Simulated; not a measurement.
Mean-square displacements in composition SiGe, cell Si32Ge32, held well above this temperature first, at a temperature that wasn't checked against the liquidus, so perhaps supercooled [in the run: mean temperature 1341 K (target 1350 K); density 3.88 g/cm³; mean pressure -0.5 GPa against a target of 0; one k-point, which a denser mesh shifts by 0.1 GPa in pressure and 0.10 eV/Å in forces], at 1341 K. The numbers are results of PBE (plane waves, PAW), not measurements.

```json
[
 {"t (ps)": "0.024", "MSD Ge (Å²)": "0.026", "MSD Si (Å²)": "0.062"},
 {"t (ps)": "0.036", "MSD Ge (Å²)": "0.058", "MSD Si (Å²)": "0.127"},
 {"t (ps)": "0.052", "MSD Ge (Å²)": "0.116", "MSD Si (Å²)": "0.234"},
 {"t (ps)": "0.076", "MSD Ge (Å²)": "0.228", "MSD Si (Å²)": "0.403"},
 {"t (ps)": "0.114", "MSD Ge (Å²)": "0.442", "MSD Si (Å²)": "0.668"},
 {"t (ps)": "0.168", "MSD Ge (Å²)": "0.789", "MSD Si (Å²)": "1.08"},
 {"t (ps)": "0.248", "MSD Ge (Å²)": "1.35", "MSD Si (Å²)": "1.81"},
 {"t (ps)": "0.364", "MSD Ge (Å²)": "2.27", "MSD Si (Å²)": "2.95"},
 {"t (ps)": "0.536", "MSD Ge (Å²)": "3.67", "MSD Si (Å²)": "4.78"},
 {"t (ps)": "0.788", "MSD Ge (Å²)": "5.76", "MSD Si (Å²)": "7.49"},
 {"t (ps)": "1.158", "MSD Ge (Å²)": "8.83", "MSD Si (Å²)": "11.5"},
 {"t (ps)": "1.704", "MSD Ge (Å²)": "13.2", "MSD Si (Å²)": "17.2"},
 {"t (ps)": "2.506", "MSD Ge (Å²)": "19.0", "MSD Si (Å²)": "25.9"},
 {"t (ps)": "3.688", "MSD Ge (Å²)": "27.0", "MSD Si (Å²)": "37.6"}
]
```

### Question
Which species diffuse, and with what coefficients (D = slope/6 at long times)?

### Answer
All species diffuse (liquid). D(Ge) = 12 × 10⁻⁵ cm²/s (± 21 % between four groups of atoms); D(Si) = 17 × 10⁻⁵ cm²/s (± 22 % between four groups of atoms) (1 Å²/ps = 10⁻⁴ cm²/s; fit over 20 to 60 % of the run; no finite-size correction, which would raise a liquid's D by some tens of per cent).
